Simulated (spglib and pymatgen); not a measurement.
```
Y4Ga12Pt
1.0
   -4.28712     4.28712     4.28712
    4.28712    -4.28712     4.28712
    4.28712     4.28712    -4.28712
Y Ga Pt
4 12 1
Direct
  0.50000   0.50000   0.50000
  0.50000   0.00000   0.00000
  0.00000   0.00000   0.50000
  0.00000   0.50000   0.00000
  0.00000   0.29797   0.29797
  0.00000   0.70203   0.70203
  0.29797   0.00000   0.29797
  0.70203   0.00000   0.70203
  0.29797   0.29797   0.00000
  0.70203   0.70203   0.00000
  0.75000   0.50000   0.25000
  0.25000   0.50000   0.75000
  0.50000   0.25000   0.75000
  0.50000   0.75000   0.25000
  0.25000   0.75000   0.50000
  0.75000   0.25000   0.50000
  0.00000   0.00000   0.00000
```

Q: Give the reciprocal lattice vectors (with 2π) and the volume of the Brillouin zone.

A: rows in 1/Å:
```
0.0000  0.7328  0.7328
0.7328  0.0000  0.7328
0.7328  0.7328  0.0000
```

Zone volume 0.7870 Å⁻³.

Q: Reduce the Γ-centred 6×6×6 Monkhorst–Pack mesh by symmetry and time reversal: how many points are left?

A: 16 of 216.

Q: Which high-symmetry points and path would a band plot use?

A: Several could match; the one computed here: the path of Hinuma et al. (seekpath, lattice type cI1): Γ–H, H–N, N–Γ, Γ–P, P–H, P–N.

```csv
point,k1,k2,k3
Γ,0.0000,0.0000,0.0000
H,0.5000,-0.5000,0.5000
N,0.0000,0.0000,0.5000
P,0.2500,0.2500,0.2500
```

Structure: Materials Project mp-510548, relaxed with DFT. Worked out with spglib and pymatgen to 0.01 Å.
